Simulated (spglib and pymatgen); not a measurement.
# Tm3Ni13B2 structure problem

This cell was written in a non-standard basis with a shifted origin.

```xyz
18
Lattice="-7.3803 4.2610 0.0000 -2.4601 -4.2610 10.9328 -4.9202 0.0000 10.9328" Properties=species:S:1:pos:R:3 pbc="T T T"
B    -11.8613    -0.2081    18.2294
B     -9.4013    -1.6284    18.2294
Ni    -6.9412     1.2123     8.7601
Ni    -2.0209    -0.2081     3.8006
Ni   -10.6313    -0.9182    16.7658
Ni   -10.6313     3.3428     8.7601
Ni    -6.9412     2.6326     3.8006
Ni    -5.7111    -0.9182    12.7630
Ni    -4.4811    -3.0487    12.7630
Ni    -6.9412     1.2123     5.8330
Ni    -5.7111    -0.9182     8.7601
Ni    -3.2510    -0.9182     5.8330
Ni    -6.9411    -0.2081    10.7925
Ni    -4.4811    -1.6284    10.7925
Ni    -8.1712    -0.9182    12.7630
Tm    -6.9412    -3.0487    18.2294
Tm    -4.4811     1.2123     3.7303
Tm    -9.4013     1.2123    10.8628
```

**Question.** What is the symmetry of this crystal? Give space group, standard cell and sites.

**Answer.** Hexagonal, point group 6/mmm, Pearson symbol hP18; the primitive cell holds 18 atoms. Sites, in one of the equivalent choices of origin:

Space group P6/mmm (No. 191); a = 4.920 Å, b = 4.920 Å, c = 10.933 Å, α = 90.00°, β = 90.00°, γ = 120.00°

| atom | site | symmetry | x | y | z |
|---|---|---|---|---|---|
| Tm | 1a | 6/mmm | 0.0000 | 0.0000 | 0.0000 |
| Tm | 2e | 6mm | 0.0000 | 0.0000 | 0.3262 |
| Ni | 3g | mmm | 0.5000 | 0.5000 | 0.5000 |
| Ni | 4h | 3m. | 0.3333 | 0.6667 | 0.3198 |
| Ni | 6i | 2mm | 0.5000 | 0.5000 | 0.1339 |
| B | 2c | -6m2 | 0.3333 | 0.6667 | 0.0000 |

Coordinates from mp-1188278 of the Materials Project (computed, not measured). (spglib and pymatgen; tolerance 0.01 Å.)
